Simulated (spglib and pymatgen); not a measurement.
The cell below is in an arbitrary setting: basis, origin, orientation and order of atoms are not standard.

```
BaSiO3
1.0
   13.01520     0.00000     0.00000
    6.50760     3.76820     0.00000
  -17.24152     0.00000    10.57357
Ba O Si
6 18 6
Direct
  0.32944   0.45069   0.91084
  0.65414   0.47489   0.40984
  0.97884   0.49909   0.90884
  0.65414   0.47489   0.90984
  0.30524   0.49909   0.41084
  0.00304   0.45069   0.40884
  0.15874   0.15069   0.78804
  0.78464   0.21389   0.65984
  0.47374   0.15069   0.53164
  0.18664   0.60749   0.65794
  0.83454   0.79909   0.28804
  0.80414   0.82169   0.02774
  0.80474   0.14949   0.52294
  0.12164   0.34229   0.16174
  0.50414   0.12809   0.79194
  0.15094   0.12809   0.52774
  0.15734   0.82169   0.29194
  0.47934   0.80029   0.02294
  0.14954   0.79909   0.03164
  0.31924   0.34229   0.15794
  0.98904   0.60749   0.66174
  0.82894   0.14949   0.79674
  0.50354   0.80029   0.29674
  0.52364   0.73589   0.15984
  0.08374   0.61569   0.15984
  0.75224   0.04849   0.66334
  0.32584   0.90129   0.16334
  0.22454   0.33409   0.65984
  0.55604   0.90129   0.15634
  0.98244   0.04849   0.65634
```

### Question
What is the symmetry of this crystal? Give space group, standard cell and sites.

### Answer
Monoclinic, point group 2/m, Pearson symbol mS60; the primitive cell holds 30 atoms. Sites, in one of the equivalent choices of origin:

Space group C2/c (No. 15); a = 13.015 Å, b = 7.536 Å, c = 11.387 Å, α = γ = 90.00°, β = 111.79°

| atom | site | symmetry | x | y | z |
|---|---|---|---|---|---|
| Ba | 4c | -1 | 0.2500 | 0.2500 | 0.0000 |
| Ba | 8f | 1 | 0.0878 | 0.2379 | 0.4990 |
| Si | 8f | 1 | 0.1186 | 0.4632 | 0.2465 |
| Si | 4e | 2 | 0.0000 | 0.1796 | 0.7500 |
| O | 8f | 1 | 0.2857 | 0.0879 | 0.6218 |
| O | 8f | 1 | 0.1248 | 0.4127 | 0.1131 |
| O | 8f | 1 | 0.3993 | 0.1837 | 0.2519 |
| O | 8f | 1 | 0.4555 | 0.4234 | 0.1179 |
| O | 4e | 2 | 0.0000 | 0.3805 | 0.2500 |

Structure: Materials Project mp-776084, relaxed with DFT. By spglib and pymatgen, symprec 0.01 Å.
